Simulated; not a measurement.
PBE against PBE0 for Al(Me)2(NH3). Each level is taken at its own relaxed geometries (where no basis is named, def2-TZVP; DFT functionals carry a dispersion term only where D3 is named).

The structure compared is the lowest at PBE0 among those that both levels reach and that pass the checks made (modes over 15 cm⁻¹, clear bonding, no singlet with degenerate open orbitals and, where defined, T1 under 0.022 for singlets or 0.03 for open shells and <S²> within 0.1 of the pure value). Its geometry at PBE0:

```xyz
13

Al     0.5404    -0.0100     0.6752
C      1.3650     1.0736    -0.7719
H      2.2420     0.5985    -1.2236
H      1.7003     2.0423    -0.3871
H      0.6495     1.2866    -1.5776
C     -1.2526     0.5591     1.3152
H     -1.7416    -0.1841     1.9534
H     -1.9309     0.7785     0.4795
H     -1.1789     1.4770     1.9076
N     -0.0254    -1.6851    -0.4471
H     -0.6735    -1.4345    -1.1906
H     -0.4781    -2.3775     0.1406
H      0.7838    -2.1242    -0.8737
```
Charge 0, spin multiplicity 2.

```tsv
quantity	PBE	r2SCAN	B3LYP (VWN5)	PBE0	PBE − PBE0
mean C–Al bond of the doublet (Å)	1.999	1.987	1.995	1.987	+0.012
mean C–H bond of the doublet (Å)	1.103	1.097	1.096	1.096	+0.007
mean N–Al bond of the doublet (Å)	2.117	2.090	2.117	2.094	+0.023
mean N–H bond of the doublet (Å)	1.025	1.017	1.018	1.016	+0.010
highest mode of the doublet (cm⁻¹)	3484	3568	3554	3606	-123
harmonic zero-point energy of the doublet (kcal/mol)	66.22	67.90	67.88	68.33	-2.11
```

Open shells are unrestricted. Only some starts were tried; other isomers or loose complexes may lie lower. Multiplicity 4 is left out (loose pieces at PBE0). Modes are matched by rank, not by symmetry. The multiplicity alone is fixed; the levels may sit in different spatial states. 

PBE0 is itself an approximate functional, so these are differences between two approximations. Differences are taken before rounding.
Like structures have the same bonds, angles within 12° and torsions within 30°; open shells and d-metal species must also agree within 0.045 Å and 12 % in the top mode, and such a diatomic may not be both longer by over 0.015 Å and stiffer by over 3 % at one level, to screen out the grossest mismatches of electronic state.
Bonds are judged by distance (1.2 times the sum of covalent radii, 1.32 for bridging hydrogen, 1.5 where pieces are held stiffly; atoms across a flat four-ring of two O, N, S or halogen bridges, and doubly bridged s-block atoms, are not joined).
